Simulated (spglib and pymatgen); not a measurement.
CaIn4Ir in Pmma

Space group Pmma (No. 51); a = 8.7275 Å, b = 4.2681 Å, c = 7.4925 Å, α = β = γ = 90.00°

```
atom  site  symmetry       x       y       z
----  ----  --------  ------  ------  ------
Ca      2e       mm2  0.2500  0.0000  0.4016
In      2a     .2/m.  0.0000  0.0000  0.0000
In      4j       .m.  0.0649  0.5000  0.6860
In      2f       mm2  0.2500  0.5000  0.0673
Ir      2e       mm2  0.7500  0.0000  0.1939
```

### Question
Generate every atomic position in the conventional cell.

### Answer
12 atoms, in fractional coordinates:

```tsv
atom	x	y	z
Ca	0.2500	0.0000	0.4016
Ca	0.7500	0.0000	0.5984
In	0.0000	0.0000	0.0000
In	0.5000	0.0000	0.0000
In	0.0649	0.5000	0.6860
In	0.4351	0.5000	0.6860
In	0.5649	0.5000	0.3140
In	0.9351	0.5000	0.3140
In	0.2500	0.5000	0.0673
In	0.7500	0.5000	0.9327
Ir	0.2500	0.0000	0.8061
Ir	0.7500	0.0000	0.1939
```

The structure is the DFT-relaxed one (GGA, GGA+U or r2SCAN) of Materials Project entry mp-20838. (spglib and pymatgen; tolerance 0.01 Å.)
